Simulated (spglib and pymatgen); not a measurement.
```cif
data_H10Pt2Rb6
_chemical_formula_sum 'Rb6 H10 Pt2'
_space_group_name_H-M_alt 'P4/mbm'
_space_group_IT_number 127
_space_group_name_Hall '-P 4 2ab'
_cell_length_a 7.73409
_cell_length_b 7.73409
_cell_length_c 5.95529
_cell_angle_alpha 90.000
_cell_angle_beta 90.000
_cell_angle_gamma 90.000
loop_
_atom_site_label
_atom_site_type_symbol
_atom_site_symmetry_multiplicity
_atom_site_Wyckoff_symbol
_atom_site_fract_x
_atom_site_fract_y
_atom_site_fract_z
_atom_site_occupancy
Rb1 Rb 2 a 0.00000 0.00000 0.00000 1
Rb2 Rb 4 h 0.31621 0.18379 0.50000 1
H1 H 2 b 0.50000 0.50000 0.50000 1
H2 H 8 k 0.10805 0.39195 0.19324 1
Pt1 Pt 2 d 0.00000 0.50000 0.00000 1
```

### Question
Decompose the zone-centre vibrations into irreducible representations and say which are IR or Raman active.

### Answer
Point group 4/mmm, 18 atoms in the primitive cell, 54 modes. Γ = 3A1g + 2A2g + 2B1g + 3B2g + 4Eg + 3A1u + 6A2u + 4B1u + B2u + 11Eu. Acoustic: A2u + Eu. IR active: 5A2u + 10Eu. Raman active: 3A1g + 2B1g + 3B2g + 4Eg. Silent: 2A2g + 3A1u + 4B1u + B2u. (Labels as in phonopy's character tables, standard setting.)

The structure is the DFT-relaxed one (GGA, GGA+U or r2SCAN) of Materials Project entry mp-642845. Worked out with spglib and pymatgen to 0.01 Å.
